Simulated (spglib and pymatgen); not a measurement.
## CaTl₂O₄: a form to analyse

```cif
data_Ca4O16Tl8
_chemical_formula_sum 'Ca4 Tl8 O16'
_space_group_name_H-M_alt 'Cmcm'
_space_group_IT_number 63
_space_group_name_Hall '-C 2c 2'
_cell_length_a 3.34025
_cell_length_b 11.09473
_cell_length_c 10.51273
_cell_angle_alpha 90.000
_cell_angle_beta 90.000
_cell_angle_gamma 90.000
loop_
_space_group_symop_operation_xyz
  'x, y, z'
  '-x, -y, -z'
  '-x, -y, z+1/2'
  'x, y, -z+1/2'
  'x, -y, -z'
  '-x, y, z'
  '-x, y, -z+1/2'
  'x, -y, z+1/2'
  'x+1/2, y+1/2, z'
  '-x+1/2, -y+1/2, -z'
  '-x+1/2, -y+1/2, z+1/2'
  'x+1/2, y+1/2, -z+1/2'
  'x+1/2, -y+1/2, -z'
  '-x+1/2, y+1/2, z'
  '-x+1/2, y+1/2, -z+1/2'
  'x+1/2, -y+1/2, z+1/2'
loop_
_atom_site_label
_atom_site_type_symbol
_atom_site_symmetry_multiplicity
_atom_site_Wyckoff_symbol
_atom_site_fract_x
_atom_site_fract_y
_atom_site_fract_z
_atom_site_occupancy
Ca1 Ca 4 c 0.00000 0.10913 0.25000 1
Tl1 Tl 8 f 0.00000 0.36553 0.07190 1
O1 O 4 c 0.00000 0.46179 0.25000 1
O2 O 4 a 0.00000 0.00000 0.00000 1
O3 O 8 f 0.00000 0.71975 0.11704 1
```

Q: Treat the ions as point charges Ca +2, Tl +3, O -2: what are the Madelung potentials and the lattice sum per formula unit?

A: Ewald energy -197.64 eV per CaTl2O4 (-19070 kJ/mol). Potentials: Ca (4c) -22.71 V, Tl (8f) -29.68 V, O (4c) 21.14 V, O (4a) 21.79 V, O (8f) 21.49 V (zero of potential: the cell average). This is the point-charge term alone, without repulsion, polarisation or covalency.

Structure: Materials Project mp-5402, relaxed with DFT. Analysis: spglib and pymatgen, 0.01 Å.
